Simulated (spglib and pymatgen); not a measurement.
Consider the following.

```
CELL_PARAMETERS angstrom
      6.37266     0.00000     0.00000
      0.00000     8.00743     0.00000
      0.00000     0.00000     5.71285
ATOMIC_POSITIONS crystal
  Na 0.00000 0.00000 0.50000
  Na 0.50000 0.00000 0.00000
  Na 0.50000 0.50000 0.00000
  Na 0.00000 0.50000 0.50000
  I  0.00898 0.25000 0.01130
  I  0.99102 0.75000 0.98870
  I  0.49102 0.75000 0.51130
  I  0.50898 0.25000 0.48870
  O  0.16482 0.41823 0.13639
  O  0.83518 0.58177 0.86361
  O  0.33518 0.58177 0.63639
  O  0.66482 0.41823 0.36361
  O  0.66482 0.08177 0.36361
  O  0.33518 0.91823 0.63639
  O  0.83518 0.91823 0.86361
  O  0.16482 0.08177 0.13639
  O  0.09439 0.25000 0.71005
  O  0.90561 0.75000 0.28995
  O  0.40561 0.75000 0.21005
  O  0.59439 0.25000 0.78995
```

**Question.** Find the space group, the conventional cell and the occupied Wyckoff positions.

**Answer.** Orthorhombic, point group mmm, Pearson symbol oP20; the primitive cell holds 20 atoms. Sites, in one of the equivalent choices of origin:

Space group Pnma (No. 62); a = 6.3727 Å, b = 8.0074 Å, c = 5.7129 Å, α = β = γ = 90.00°

```tsv
atom	site	symmetry	x	y	z
Na	4b	-1	0.0000	0.0000	0.5000
I	4c	.m.	0.0090	0.2500	0.0113
O	8d	1	0.1648	0.0818	0.1364
O	4c	.m.	0.0944	0.2500	0.7100
```

Coordinates from mp-22989 of the Materials Project (computed, not measured). Worked out with spglib and pymatgen to 0.01 Å.
